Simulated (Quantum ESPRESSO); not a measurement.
**Input and output of a self-consistent single point for Zr (P6_3/mmc, 4 atoms in the cell) (Quantum ESPRESSO)**

Computed with LDA (PZ), GBRV 1.5 ultrasoft (LDA) pseudopotentials (plane waves; Quantum ESPRESSO).

The input file:

```fortran
&CONTROL
   calculation = 'scf',
   prefix = 'pwscf',
   outdir = './tmp',
   pseudo_dir = './',
   tprnfor = .true.,
   tstress = .true.,
/
&SYSTEM
   ibrav = 4,
   celldm(1) = 6.019337879,
   celldm(3) = 3.21750682363,
   nat = 4,
   ntyp = 1,
   ecutwfc = 40,
   ecutrho = 320,
   occupations = 'smearing',
   smearing = 'gauss',
   degauss = 0.0147,
/
&ELECTRONS
   conv_thr = 1.0e-11,
   mixing_beta = 0.5,
/
ATOMIC_SPECIES
Zr    91.2240  zr_lda_v1.uspp.F.UPF
ATOMIC_POSITIONS {crystal}
Zr    0.000000000    0.000000000    0.000000000
Zr    0.000000000    0.000000000    0.500000000
Zr    0.333333333    0.666666667    0.250000000
Zr    0.666666667    0.333333333    0.750000000
K_POINTS {automatic}
10 10 3  0 0 0
```

The program printed (abridged):

```
     G-vector sticks info
     --------------------
     sticks:   dense  smooth     PW     G-vecs:    dense   smooth      PW
     Sum         805     397    121                58755    20729    3523

     bravais-lattice index     =            4
     lattice parameter (alat)  =       6.0193  a.u.
     unit-cell volume          =     607.7098 (a.u.)^3
     number of atoms/cell      =            4
     number of atomic types    =            1
     number of electrons       =        48.00
     number of Kohn-Sham states=           29
     kinetic-energy cutoff     =      40.0000  Ry
     charge density cutoff     =     320.0000  Ry
     scf convergence threshold =      1.0E-11
     mixing beta               =       0.5000
     number of iterations used =            8  plain     mixing
     Exchange-correlation= SLA  PZ   NOGX NOGC
                           (   1   1   0   0   0   0   0)

     crystal axes: (cart. coord. in units of alat)
               a(1) = (   1.000000   0.000000   0.000000 )
               a(2) = (  -0.500000   0.866025   0.000000 )
               a(3) = (   0.000000   0.000000   3.217507 )

     reciprocal axes: (cart. coord. in units 2 pi/alat)
               b(1) = (  1.000000  0.577350 -0.000000 )
               b(2) = (  0.000000  1.154701  0.000000 )
               b(3) = (  0.000000 -0.000000  0.310800 )

     ./zr_lda_v1.uspp.F.UPF
     Pseudo is Ultrasoft + core correction, Zval = 12.0
     Using radial grid of  887 points,  6 beta functions with:
     Q(r) pseudized with  6 coefficients,  rinner =    1.200   1.200   1.200
                                                       1.200   1.200

     atomic species   valence    mass     pseudopotential
     Zr               12.00    91.22400     Zr( 1.00)

     24 Sym. Ops., with inversion, found (12 have fractional translation)

   Cartesian axes

     site n.     atom                  positions (alat units)
         1        Zr     tau(   1) = (   0.0000000   0.0000000   0.0000000  )
         2        Zr     tau(   2) = (   0.0000000   0.0000000   1.6087534  )
         3        Zr     tau(   3) = (  -0.0000000   0.5773503   0.8043767  )
         4        Zr     tau(   4) = (   0.5000000   0.2886751   2.4131301  )

     number of k points=    28  Gaussian smearing, width (Ry)=  0.0147
                       cart. coord. in units 2pi/alat
        k(    1) = (   0.0000000   0.0000000   0.0000000), wk =   0.0066667
        k(    2) = (   0.0000000   0.0000000   0.1035999), wk =   0.0133333
        k(    3) = (   0.0000000   0.1154701   0.0000000), wk =   0.0400000
   [... 25 lines left out ...]

     Dense  grid:    58755 G-vectors     FFT dimensions: (  36,  36, 120)

     Smooth grid:    20729 G-vectors     FFT dimensions: (  25,  25,  80)

     Initial potential from superposition of free atoms

     starting charge      47.9928, renormalised to      48.0000

     negative rho (up, down):  2.463E-01 0.000E+00

     Self-consistent Calculation

     iteration #  1     ecut=    40.00 Ry     beta= 0.50
     Davidson diagonalization with overlap
     ethr =  1.00E-02,  avg # of iterations =  2.0

     Threshold (ethr) on eigenvalues was too large:
     Diagonalizing with lowered threshold

     Davidson diagonalization with overlap
     ethr =  1.02E-04,  avg # of iterations =  2.4

     negative rho (up, down):  2.477E-01 0.000E+00

     total energy              =    -397.16770826 Ry
     estimated scf accuracy    <       0.05843777 Ry

     iteration #  2     ecut=    40.00 Ry     beta= 0.50
     Davidson diagonalization with overlap
     ethr =  1.22E-04,  avg # of iterations =  2.0

     negative rho (up, down):  2.490E-01 0.000E+00

     total energy              =    -397.16526220 Ry
     estimated scf accuracy    <       0.02379141 Ry

     iteration #  3     ecut=    40.00 Ry     beta= 0.50
     Davidson diagonalization with overlap
     ethr =  4.96E-05,  avg # of iterations =  5.0

     negative rho (up, down):  2.500E-01 0.000E+00

     total energy              =    -397.16382201 Ry
     estimated scf accuracy    <       0.10978674 Ry

   [... 8 blocks of this kind left out ...]

     iteration # 12     ecut=    40.00 Ry     beta= 0.50
     Davidson diagonalization with overlap
     ethr =  2.64E-13,  avg # of iterations =  2.2

     negative rho (up, down):  2.506E-01 0.000E+00

     total energy              =    -397.17441874 Ry
     estimated scf accuracy    <          1.2E-11 Ry

     iteration # 13     ecut=    40.00 Ry     beta= 0.50
     Davidson diagonalization with overlap
     ethr =  1.00E-13,  avg # of iterations =  2.1

     negative rho (up, down):  2.506E-01 0.000E+00

     End of self-consistent calculation

          k = 0.0000 0.0000 0.0000 (  2547 PWs)   bands (ev):

   -34.1866 -34.1162 -34.0817 -34.0095 -12.8053 -12.2684 -12.2681 -11.8531
   -11.8531 -11.8008 -11.8008 -11.7464 -11.7464 -11.6928 -11.6928 -11.6900
     8.7279  10.4274  10.4866  11.3054  14.3967  14.4419  15.0599  15.0599
    15.1751  15.1751  15.3974  15.7896  15.7896

          k = 0.0000 0.0000 0.1036 (  2565 PWs)   bands (ev):

   -34.1755 -34.1455 -34.0520 -34.0211 -12.7354 -12.5414 -11.9850 -11.8438
   -11.8438 -11.8199 -11.8199 -11.7703 -11.7269 -11.7269 -11.7024 -11.7024
     8.9652   9.6137  11.0887  11.2886  14.6086  14.7527  15.1483  15.1483
    15.1959  15.2543  15.2543  15.3153  15.4667

   [... 26 blocks of this kind left out ...]

     the Fermi energy is    14.3663 ev

!    total energy              =    -397.17441874 Ry
     estimated scf accuracy    <          4.9E-14 Ry
     smearing contrib. (-TS)   =      -0.00888917 Ry
     internal energy E=F+TS    =    -397.16552957 Ry

     The total energy is F=E-TS. E is the sum of the following terms:
     one-electron contribution =     -67.69088108 Ry
     hartree contribution      =      53.11209986 Ry
     xc contribution           =     -70.82223124 Ry
     ewald contribution        =    -311.76451710 Ry

     convergence has been achieved in  13 iterations

     negative rho (up, down):  2.506E-01 0.000E+00

     Forces acting on atoms (cartesian axes, Ry/au):

     atom    1 type  1   force =     0.00000000   -0.00000000   -0.00000000
   [... zero for the other atoms too ...]

     Total force =     0.000000     Total SCF correction =     0.000000

     negative rho (up, down):  2.506E-01 0.000E+00
          total   stress  (Ry/bohr**3)                   (kbar)     P=      -32.08
  -0.00023843   0.00000000   0.00000000          -35.07        0.00        0.00
   0.00000000  -0.00023843   0.00000000            0.00      -35.07        0.00
   0.00000000   0.00000000  -0.00017729            0.00        0.00      -26.08

   JOB DONE.
```

The run converged in 13 iterations.

The starting cell was generated: these elements placed on a structure prototype, without a prior relaxation; it need not be a known phase or ordering of this composition. Its lattice was rescaled by a random factor within 2.5 % of one. With a pressure of about -3 GPa the cell is away from its equilibrium volume at this level.

Cost on one core of a shared machine: roughly 30 s.
